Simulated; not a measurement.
Input (B3LYP-D3(BJ)/def2-TZVP):

Input for the program:
```yaml
crystal:
  periodic: [false, false, false]
  atoms:
    - {symbol: Ge, position_ang: [-0.21357972, -0.13097469, 1.37059931]}
    - {symbol: O, position_ang: [0.53837920, -1.44843763, 0.01025772]}
    - {symbol: H, position_ang: [1.03649767, -0.91770814, -0.60504287]}
    - {symbol: O, position_ang: [-0.54048612, 1.39493031, 0.06056780]}
    - {symbol: H, position_ang: [-0.78658167, 0.97031368, -0.75664935]}
basis:
  gaussian:
    orbitals: def2-TZVP
hamiltonian:
  xc: b3lyp
  dispersion: d3bj
total_charge: -1
magnetization: {spin_polarized: true, initial_magnetization: 1}
relax: {f_tol: 0.002, max_steps: 150}
```

End of the output:

```
reference -60649.34101548 eV, -2228.8221727189 hartree; 26, 25 occupied and 96, 97 virtual orbitals, 779 factors
relax step   9: F+E_penalty+E_count = -60649.47005627 eV  Δ(F+E_penalty+E_count) = -7.192e-6 eV  max|allowed force component| = 5.527e-4 eV/Å  Δτ_max = 0.0021 Å  (27 SCF iters, accepted)
integrals: 0.04 GiB planned
779 factors; their error is unknown
mean field: 0.56 GiB planned
mean field -60649.34081017 eV, -2228.8221651739 hartree, gradient 2.8e-5 eV, S^2 0.753672; 1 other end points of the search recorded, 0 dependent functions left out
the calculation of the forces begins
reference -60649.34101548 eV, -2228.8221727189 hartree; 26, 25 occupied and 96, 97 virtual orbitals, 779 factors
Total energy: -60649.47026158 eV, -2228.8269224256 hartree
Atom 0 at    -0.202128    -0.126025     1.297408 Å, force    -0.000154    -0.000042     0.000355 eV/Å
Atom 1 at     0.437878    -1.368687    -0.028051 Å, force     0.000553    -0.000522    -0.000274 eV/Å
Atom 2 at     1.103669    -0.879151    -0.524483 Å, force    -0.000155    -0.000183     0.000125 eV/Å
Atom 3 at    -0.427832     1.319530     0.044830 Å, force    -0.000135     0.000444    -0.000427 eV/Å
Atom 4 at    -0.877358     0.922457    -0.709971 Å, force    -0.000109     0.000303     0.000221 eV/Å
Dipole moment:     0.023538     0.007852    -0.119371 e Å
```
